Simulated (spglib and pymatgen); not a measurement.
Space group C2/m (No. 12); a = 14.761 Å, b = 3.472 Å, c = 9.321 Å, α = γ = 90.00°, β = 107.21°

| atom | site | symmetry | x | y | z |
|---|---|---|---|---|---|
| Ge | 4i | m | 0.0841 | 0.0000 | 0.3007 |
| Pd | 4i | m | 0.3900 | 0.0000 | 0.0292 |
| S | 4i | m | 0.3725 | 0.0000 | 0.5436 |
| S | 4i | m | 0.1711 | 0.0000 | 0.1405 |
| S | 4i | m | 0.0739 | 0.0000 | 0.7950 |

Question: Generate every atomic position in the conventional cell.

Answer: 20 atoms, in fractional coordinates:

```json
[
 {"atom": "Ge", "x": "0.0841", "y": "0.0000", "z": "0.3007"},
 {"atom": "Ge", "x": "0.4159", "y": "0.5000", "z": "0.6993"},
 {"atom": "Ge", "x": "0.5841", "y": "0.5000", "z": "0.3007"},
 {"atom": "Ge", "x": "0.9159", "y": "0.0000", "z": "0.6993"},
 {"atom": "Pd", "x": "0.1100", "y": "0.5000", "z": "0.9708"},
 {"atom": "Pd", "x": "0.3900", "y": "0.0000", "z": "0.0292"},
 {"atom": "Pd", "x": "0.6100", "y": "0.0000", "z": "0.9708"},
 {"atom": "Pd", "x": "0.8900", "y": "0.5000", "z": "0.0292"},
 {"atom": "S", "x": "0.1275", "y": "0.5000", "z": "0.4564"},
 {"atom": "S", "x": "0.3725", "y": "0.0000", "z": "0.5436"},
 {"atom": "S", "x": "0.6275", "y": "0.0000", "z": "0.4564"},
 {"atom": "S", "x": "0.8725", "y": "0.5000", "z": "0.5436"},
 {"atom": "S", "x": "0.1711", "y": "0.0000", "z": "0.1405"},
 {"atom": "S", "x": "0.3289", "y": "0.5000", "z": "0.8595"},
 {"atom": "S", "x": "0.6711", "y": "0.5000", "z": "0.1405"},
 {"atom": "S", "x": "0.8289", "y": "0.0000", "z": "0.8595"},
 {"atom": "S", "x": "0.0739", "y": "0.0000", "z": "0.7950"},
 {"atom": "S", "x": "0.4261", "y": "0.5000", "z": "0.2050"},
 {"atom": "S", "x": "0.5739", "y": "0.5000", "z": "0.7950"},
 {"atom": "S", "x": "0.9261", "y": "0.0000", "z": "0.2050"}
]
```

Structure: Materials Project mp-541785, relaxed with DFT. Analysis: spglib and pymatgen, 0.01 Å.
